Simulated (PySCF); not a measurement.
Gas-phase reaction: ZrCl₃OH + 2 H + O ⇌ ZrO₂ + 3 HCl

Energies from PySCF, thermal terms from the rigid-rotor harmonic-oscillator model, ideal gas at 1 bar. S°(298 K) at PBE0/def2-TZVP differs from the NASA 1993 table for ZrO₂ (-6 J/mol/K); whether the harmonic model or the table's entry is off was not settled. † marks an energy on the PBE0/def2-TZVP geometry and frequencies; other levels use their own. MP2 freezes the core. Open shells (unrestricted): H (multiplicity 2), O (multiplicity 3, electronic degeneracy 9); the rest are closed-shell singlets. Spin-orbit splitting is ignored; it lowers the true energy and changes the entropy of O. Zr: scalar-relativistic def2 core potential, no spin-orbit coupling. ZrCl₃OH: computed as isolated molecules; such fragments, hydroxides, amides, oligomers or adducts are transient or little studied in the gas. MP2 isn't extrapolated to the basis-set limit; its ΔH°(298 K) is -199.0 kJ in def2-SVP and -264.6 kJ in def2-TZVPP. The harmonic model lacks anharmonicity and excited electronic states, which grow with temperature; levels with a mode under 35 cm⁻¹ are left out. Soft modes under 120 cm⁻¹ make the harmonic entropy rough for ZrCl₃OH.

ΔH° and ΔS° at 298 K: MP2/def2-TZVPP† -265 kJ, 54 J/K; PBE/def2-SVP -236 kJ, 55 J/K; PBE/def2-TZVP† -281 kJ, 54 J/K; PBE0/def2-SVP† -154 kJ, 54 J/K.

Task: With the heat capacities included, give log10 K (1 bar) at 500, 800, 1000, 1600, 2500 K from MP2/def2-TZVPP†, PBE/def2-SVP, PBE/def2-TZVP†, PBE0/def2-SVP†.

Result: 
| T (K) | MP2/def2-TZVPP† | PBE/def2-SVP | PBE/def2-TZVP† | PBE0/def2-SVP† |
|---|---|---|---|---|
| 500 | 30.2 | 27.3 | 31.9 | 18.7 |
| 800 | 19.3 | 17.5 | 20.4 | 12.1 |
| 1000 | 15.5 | 14.1 | 16.4 | 9.7 |
| 1600 | 9.6 | 8.8 | 10.1 | 6.0 |
| 2500 | 5.8 | 5.3 | 6.1 | 3.5 |
